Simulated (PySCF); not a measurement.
Gas-phase reaction: 2 AlCl2 + Cl2 + 2 NH3 ⇌ 2 AlCl2NH2 + 2 HCl

Energies from PySCF, thermal terms from the rigid-rotor harmonic-oscillator model, ideal gas at 1 bar. † marks an energy on the PBE0/def2-TZVP geometry and frequencies; other levels use their own. CCSD(T) freezes the core. Open shells (unrestricted): AlCl2 (multiplicity 2); the rest are closed-shell singlets. B3LYP is the form with VWN-RPA correlation. AlCl2NH2: computed as isolated molecules; such fragments, hydroxides, amides, oligomers or adducts are transient or little studied in the gas. CCSD(T) isn't extrapolated to the basis-set limit.

| level | ΔH°(298 K), kJ |
|---|---|
| B3LYP/def2-TZVP† | ___ |
| CCSD(T)/def2-TZVPP† | -635 |
| M06-2X/def2-TZVP† | -609 |
| PBE/def2-TZVP† | ___ |
| PBE0/def2-TZVP | ___ |
| ωB97M-V/def2-TZVP† | -634 |

Question: Fill in the missing entries.

Answer: 
- B3LYP/def2-TZVP†, ΔH°(298 K), kJ: -587
- PBE/def2-TZVP†, ΔH°(298 K), kJ: -558
- PBE0/def2-TZVP, ΔH°(298 K), kJ: -584
